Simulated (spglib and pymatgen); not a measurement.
Space group P4/nmm, origin choice 1 (No. 129); a = b = 4.4386 Å, c = 9.9436 Å, α = β = γ = 90.00°

| atom | site | symmetry | x | y | z |
|---|---|---|---|---|---|
| Tb | 2c | 4mm | 0.0000 | 0.5000 | 0.2388 |
| Ni | 2a | -4m2 | 0.0000 | 0.0000 | 0.0000 |
| Ni | 2c | 4mm | 0.5000 | 0.0000 | 0.3763 |
| Sb | 2b | -4m2 | 0.5000 | 0.5000 | 0.5000 |
| Sb | 2c | 4mm | 0.5000 | 0.0000 | 0.1282 |

Question: Describe the stacking of atomic layers parallel to (110) and the surface mesh of an ideal cut.

Answer: Surface mesh 6.277 Å × 9.944 Å, angle 90.0°, area 62.42 Å². The stacking repeats (up to a lateral shift) every 3.139 Å. Layers (atoms within 0.1 Å grouped), per mesh:

```json
[
 {"layer": "1", "height (Å)": "0.00", "atoms": "Ni2 Sb2 Tb2", "gap to next (Å)": "1.57"},
 {"layer": "2", "height (Å)": "1.57", "atoms": "Ni2 Sb2", "gap to next (Å)": "1.57"}
]
```

The structure is the DFT-relaxed one (GGA, GGA+U or r2SCAN) of Materials Project entry mp-1086656. Worked out with spglib and pymatgen to 0.01 Å.
